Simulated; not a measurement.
DFT, PBE, plane waves, the program's default PAW files: Al(100) slab of 6 layers, 1x1, C adatom, atoms displaced (Al6C), unrelaxed, 7 atoms. Basis and mesh were picked for this test and aren't claimed converged.

```
Property                                                  Result
------------------------------  --------------------------------
cell                            2.86, 2.86, 31.73 Å; 90, 90, 90°
distance to the nearest atom                      2.02 to 2.86 Å
task                                                single point
k mesh                                                     8×8×1
hamiltonian.xc                                               pbe
kind of files                                                paw
scf.occupations.method                               fermi_dirac
scf.occupations.width                                     0.1 eV
output.forces                                               true
binding of workers (--pin)                                   off
k-point pools (--kpoint-pools)                                 1
memory maximum (--max-ram)                                  8GiB
accuracy                                        medium (default)
basis.precision                                   auto (default)
basis.xc_grid                                        2 (default)
scf.eigensolver.kind                              auto (default)
scf.convergence.dr2_threshold                    1e-07 (default)
scf.lower_state_search                           light (default)
k-points after symmetry                                       34
bands at the start                                            18
electrons                                                     22
plane waves at Γ                                            5063
cutoff (eV)                                                  420
FFT grid                                               20×20×216
symmetry operations                                            1
```

Settings of this run: scf.mixing.algorithm = auto, scf.mixing.preconditioner = kerker_dos, scf.algorithm = auto; 4 threads.

```
iteration  dr2 (eV)    Hψ
---------  --------  ----
1            5.53e0  4528
2           3.72e-1   890
3           5.27e-1   608
4           2.67e-2   650
5           1.11e-2   781
6           8.49e-3   714
7           3.77e-3   641
8           1.69e-3   649
9           1.99e-3   679
10          6.53e-4   675
11          1.94e-4   638
12          4.89e-4   740
13          7.77e-5   628
14          4.74e-5   738
15          1.36e-5   670
16          9.83e-6   621
17          1.77e-5   701
18          6.99e-6   640
19          1.14e-5   661
20          1.72e-5   636
21          7.14e-6   627
22          2.42e-6   642
23          7.20e-6   698
24          2.10e-6   675
25          1.43e-6   708
26          1.25e-6   668
27          3.12e-7   671
28          3.49e-7   616
29          1.38e-7   676
30          1.92e-7  1760
31          1.15e-7   661
32          3.38e-8  1625
```

It converged after 32 SCF iterations (all cycles of the run, searches included).

The cycle is slow. Which setting should be changed?

One answer among several that fit: scf.mixing.preconditioner = auto (default) (7 SCF iterations (all cycles of the run, searches included)) or scf.mixing.preconditioner = ldos (7 SCF iterations (all cycles of the run, searches included)), all else kept. The other changes of this size gave: scf.mixing.preconditioner = none (14); scf.mixing.preconditioner = local_kerker (14); scf.mixing.preconditioner = kerker (28). The first change moves the result by: energy under 0.001 meV/atom, forces (largest component) 0.11 meV/Å. Counts are of single runs.

Keys are those of the program.
